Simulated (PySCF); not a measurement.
Sn(H)(F)2(Br), HBrF2Sn, SMILES [F][SnH]([F])[Br], PBE0/def2-SVP optimised geometry.

```
5

Sn    -0.59    -0.68     0.00
F     -1.02    -1.44     1.71
F      1.34    -0.68     0.00
Br    -1.34     1.66     0.00
H     -1.18    -1.66    -1.25
```

Density from PBE0/def2-TZVP, def2 effective core potentials past Kr run with PySCF at that geometry. The core electrons that the potentials of Sn replace are not part of the density.

Minimum of the electron density along straight lines between bonded atoms, close to the bond critical point (lines longer than 1.1 times the sum of covalent radii, or with two minima, are not listed):

| bond | length / Å | ρ at the minimum / e bohr⁻³ | ∇²ρ there / e bohr⁻⁵ | position (fraction from the first atom) |
|---|---|---|---|---|
| Sn1–F2 | 1.922 | 0.123 | 0.60 | 0.52 |
| Sn1–F3 | 1.922 | 0.123 | 0.60 | 0.52 |
| Sn1–Br4 | 2.453 | ? | ? | 0.47 |
| Sn1–H5 | 1.696 | 0.119 | ? | 0.63 |

Complete the blanks.


- Sn1–Br4, ρ at the minimum / e bohr⁻³: 0.083
- Sn1–Br4, ∇²ρ there / e bohr⁻⁵: 0.11
- Sn1–H5, ∇²ρ there / e bohr⁻⁵: 0.04
